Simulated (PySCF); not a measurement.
Gas-phase reaction: (HBO2)3 + 6 HCl = 3 BCl2OH + 3 H2O

Computed with PySCF and rigid-rotor harmonic-oscillator thermochemistry at 1 bar. S°(298 K) at PBE0/def2-TZVP differs from the NASA 1993 table for (HBO2)3 (+10 J/mol/K); whether the harmonic model or the table's entry is off was not settled. † marks an energy on the PBE0/def2-TZVP geometry and frequencies; other levels use their own. 6-31G* has spherical d functions here. All species are closed-shell singlets. B3LYP is the form with VWN-RPA correlation. BCl2OH: computed as isolated molecules; such fragments, hydroxides, amides, oligomers or adducts are transient or little studied in the gas. The harmonic model lacks anharmonicity and excited electronic states, which grow with temperature; levels with a mode under 35 cm⁻¹ are left out. Internal rotation in (HBO2)3, BCl2OH is treated as a harmonic vibration of one conformer, which makes the entropy rough.

ΔH° and ΔS° at 298 K: B3LYP/6-31G* 316 kJ, -25 J/K; BLYP/def2-TZVP† 255 kJ, -25 J/K; HF/6-31G* 346 kJ, -25 J/K.

Task: With the heat capacities included, give log10 K (1 bar) at 600, 1200, 1600, 1800, 2500 K from B3LYP/6-31G*, BLYP/def2-TZVP†, HF/6-31G*.

Result: 
```json
[
 {"T (K)": "600", "B3LYP/6-31G*": "-28.9", "BLYP/def2-TZVP†": "-23.6", "HF/6-31G*": "-31.5"},
 {"T (K)": "1200", "B3LYP/6-31G*": "-15.4", "BLYP/def2-TZVP†": "-12.8", "HF/6-31G*": "-16.7"},
 {"T (K)": "1600", "B3LYP/6-31G*": "-12.2", "BLYP/def2-TZVP†": "-10.2", "HF/6-31G*": "-13.1"},
 {"T (K)": "1800", "B3LYP/6-31G*": "-11.1", "BLYP/def2-TZVP†": "-9.3", "HF/6-31G*": "-12.0"},
 {"T (K)": "2500", "B3LYP/6-31G*": "-8.8", "BLYP/def2-TZVP†": "-7.5", "HF/6-31G*": "-9.4"}
]
```
